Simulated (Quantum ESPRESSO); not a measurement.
## Quantum ESPRESSO run on Rb (Im-3m, 1 atom in the cell): self-consistent single point

Method of the run: PBE, PSlibrary PAW (PBE) pseudopotentials (plane waves; Quantum ESPRESSO 7.5).

This input was run:

```fortran
&control
  calculation = 'scf',
  prefix = 'Rb',
  outdir = './tmp',
  pseudo_dir = './',
  tprnfor = .true.,
  tstress = .true.,
/
&system
  ibrav = 0,
  nat = 1,
  ntyp = 1,
  ecutwfc = 40,
  ecutrho = 280,
  occupations = 'smearing',
  smearing = 'fd',
  degauss = 0.0036749,
/
&electrons
  conv_thr = 1.0d-10,
  mixing_beta = 0.4,
/
ATOMIC_SPECIES
Rb    85.4678  Rb.pbe-spn-kjpaw_psl.1.0.0.UPF
ATOMIC_POSITIONS crystal
Rb    0.0000000000    0.0000000000    0.0000000000
K_POINTS automatic
11 11 11  0 0 0
CELL_PARAMETERS angstrom
  -2.8250000000     2.8250000000     2.8250000000
   2.8250000000    -2.8250000000     2.8250000000
   2.8250000000     2.8250000000    -2.8250000000
```

The program printed (abridged):

```
     file Rb.pbe-spn-kjpaw_psl.1.0.0.UPF: wavefunction(s)  4S renormalized
     Message from routine setup:
     using ibrav=0 with symmetry is DISCOURAGED, use correct ibrav instead
     G-vector sticks info
     --------------------
     sticks:   dense  smooth     PW     G-vecs:    dense   smooth      PW
     Sum        1801    1027    311                48149    20929    3463

     bravais-lattice index     =            0
     lattice parameter (alat)  =       9.2465  a.u.
     unit-cell volume          =     608.5720 (a.u.)^3
     number of atoms/cell      =            1
     number of atomic types    =            1
     number of electrons       =         9.00
     number of Kohn-Sham states=            9
     kinetic-energy cutoff     =      40.0000  Ry
     charge density cutoff     =     280.0000  Ry
     scf convergence threshold =      1.0E-10
     mixing beta               =       0.4000
     number of iterations used =            8  plain     mixing
     Exchange-correlation= SLA  PW   PBX  PBC
                           (   1   4   3   4   0   0   0)

     crystal axes: (cart. coord. in units of alat)
               a(1) = (  -0.577350   0.577350   0.577350 )
               a(2) = (   0.577350  -0.577350   0.577350 )
               a(3) = (   0.577350   0.577350  -0.577350 )

     reciprocal axes: (cart. coord. in units 2 pi/alat)
               b(1) = (  0.000000  0.866025  0.866025 )
               b(2) = (  0.866025  0.000000  0.866025 )
               b(3) = (  0.866025  0.866025  0.000000 )

     ./Rb.pbe-spn-kjpaw_psl.1.0.0.UPF
     Pseudo is Projector augmented-wave + core cor, Zval =  9.0
     Shape of augmentation charge: PSQ
     Using radial grid of 1219 points,  6 beta functions with:
     Q(r) pseudized with 0 coefficients

     atomic species   valence    mass     pseudopotential
     Rb                9.00    85.46780     Rb( 1.00)

     48 Sym. Ops., with inversion, found

   Cartesian axes

     site n.     atom                  positions (alat units)
         1        Rb     tau(   1) = (   0.0000000   0.0000000   0.0000000  )

     number of k points=    56  Fermi-Dirac smearing, width (Ry)=  0.0037
                       cart. coord. in units 2pi/alat
        k(    1) = (   0.0000000   0.0000000   0.0000000), wk =   0.0015026
        k(    2) = (   0.0787296   0.0787296   0.0000000), wk =   0.0180316
        k(    3) = (   0.1574592   0.1574592   0.0000000), wk =   0.0180316
   [... 53 lines left out ...]

     Dense  grid:    48149 G-vectors     FFT dimensions: (  50,  50,  50)

     Smooth grid:    20929 G-vectors     FFT dimensions: (  40,  40,  40)

     Initial potential from superposition of free atoms

     starting charge       8.9779, renormalised to       9.0000

     Self-consistent Calculation

     iteration #  1     ecut=    40.00 Ry     beta= 0.40
     Davidson diagonalization with overlap
     ethr =  1.00E-02,  avg # of iterations =  7.1

     Threshold (ethr) on eigenvalues was too large:
     Diagonalizing with lowered threshold

     Davidson diagonalization with overlap
     ethr =  1.32E-05,  avg # of iterations =  7.6

     total energy              =    -239.91947041 Ry
     estimated scf accuracy    <       0.00120404 Ry

     iteration #  2     ecut=    40.00 Ry     beta= 0.40
     Davidson diagonalization with overlap
     ethr =  1.34E-05,  avg # of iterations =  1.3

     total energy              =    -239.91953694 Ry
     estimated scf accuracy    <       0.00027825 Ry

     iteration #  3     ecut=    40.00 Ry     beta= 0.40
     Davidson diagonalization with overlap
     ethr =  3.09E-06,  avg # of iterations =  3.2

     total energy              =    -239.91957974 Ry
     estimated scf accuracy    <       0.00002886 Ry

   [... 5 blocks of this kind left out ...]

     iteration #  9     ecut=    40.00 Ry     beta= 0.40
     Davidson diagonalization with overlap
     ethr =  4.66E-11,  avg # of iterations =  1.0

     total energy              =    -239.91958253 Ry
     estimated scf accuracy    <          2.4E-09 Ry

     iteration # 10     ecut=    40.00 Ry     beta= 0.40
     Davidson diagonalization with overlap
     ethr =  2.62E-11,  avg # of iterations =  2.0

     End of self-consistent calculation

          k = 0.0000 0.0000 0.0000 (  2587 PWs)   bands (ev):

   -26.8872 -10.9275 -10.9275 -10.9275   0.0296   5.7017   5.7017   5.7017
     6.6403

          k = 0.0787 0.0787 0.0000 (  2599 PWs)   bands (ev):

   -26.8868 -10.9355 -10.9301 -10.9275   0.1280   5.5466   5.5639   5.7923
     6.4406

   [... 54 blocks of this kind left out ...]

     the Fermi energy is     2.0312 ev

!    total energy              =    -239.91958253 Ry
     estimated scf accuracy    <          2.5E-11 Ry
     smearing contrib. (-TS)   =      -0.00047640 Ry
     internal energy E=F+TS    =    -239.91910613 Ry

     The total energy is F=E-TS. E is the sum of the following terms:
     one-electron contribution =     -25.20158388 Ry
     hartree contribution      =      14.18456550 Ry
     xc contribution           =     -19.23829712 Ry
     ewald contribution        =     -27.60880565 Ry
     one-center paw contrib.   =    -182.05498498 Ry

     convergence has been achieved in  10 iterations

     Forces acting on atoms (cartesian axes, Ry/au):

     atom    1 type  1   force =     0.00000000    0.00000000    0.00000000

     Total force =     0.000000     Total SCF correction =     0.000000

          total   stress  (Ry/bohr**3)                   (kbar)     P=        0.21
   0.00000142   0.00000000   0.00000000            0.21        0.00        0.00
   0.00000000   0.00000142   0.00000000            0.00        0.21        0.00
   0.00000000   0.00000000   0.00000142            0.00        0.00        0.21

   JOB DONE.
```

The run converged in 10 iterations.

The starting cell has typed, rounded lattice constants, without a prior relaxation at this level.

Cost on one core of a shared machine: roughly 40 s.
